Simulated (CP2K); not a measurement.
**Predicting one run from its neighbours: the energy against the mesh, Si (R-3m, 2 atoms in the cell)**

```xyz
2
Lattice="3.8288 0.0000 0.0000 1.9144 3.3158 0.0000 1.9144 1.1053 3.1262" Properties=species:S:1:pos:R:3 pbc="T T T"
Si     0.0408     0.0236     0.0167
Si     1.9144     1.1053     0.7815
```

Computed with PBEsol, GPW, DZVP-MOLOPT-SR-GTH basis, GTH-PBE potentials (GTH_POTENTIALS) (CP2K 2026.2).

Base settings: CUTOFF = 400 Ry; REL_CUTOFF = 50 Ry; SMEAR/METHOD = FERMI_DIRAC; ELECTRONIC_TEMPERATURE = 116.05 K; KPOINTS/SCHEME = MONKHORST-PACK 4 4 4; GAMMA_CENTERED = T; XC_FUNCTIONAL = PBE:PBESOL; Si/BASIS_SET = DZVP-MOLOPT-SR-GTH; Si/POTENTIAL = GTH-PBE-q4; METHOD = GPW.

The last step of the ladder, which sets the zero, is KPOINTS/SCHEME = MONKHORST-PACK 20 20 20.

The starting cell has typed, rounded lattice constants, without a prior relaxation at this level. Its lattice was rescaled by up to half a per cent. One atom was moved a little off its site on purpose. Values carry the incompleteness of an atom-centred basis. The potentials were made for another functional than the one used.

In a gapped crystal the sum over the mesh converges exponentially with the size of the supercell that the mesh stands for: ln(ΔF) = a + b·N.

| KPOINTS/SCHEME | divisions along the first axis | F less the last step's (meV/atom) | ln of it |
|---|---|---|---|
| MONKHORST-PACK 3 3 3 | 3 | 327.36 | 5.791 |
| MONKHORST-PACK 4 4 4 | 4 | 100.93 | 4.614 |
| MONKHORST-PACK 5 5 5 | 5 | ? | ? |
| MONKHORST-PACK 6 6 6 | 6 | 13.19 | 2.579 |
| MONKHORST-PACK 7 7 7 | 7 | 5.26 | 1.660 |

**Question.** Fit the line to the 4 rows given and predict the withheld one.

**Answer.** Means: x̄ = 5.0000, ȳ = 3.6610. Σ(x − x̄)(y − ȳ) = -10.30 and Σ(x − x̄)² = 10.00, so b = -1.030 and a = ȳ − b·x̄ = 8.8110; each further division cuts the miss by a factor of 2.8. The largest residual of the fitted rows is 0.077. At x = 5 the line gives 3.661, that is 38.9 meV/atom. The run gave 35.06 meV/atom, a miss of 3.84 meV/atom (11 %). The table is a window of a longer ladder. The rows were chosen because the form fits them, the withheld one included, so this shows the method and is no test of the form.

Left out of this page: 10 runs of the series outside the window shown, repeating another row's setting, or not comparable.
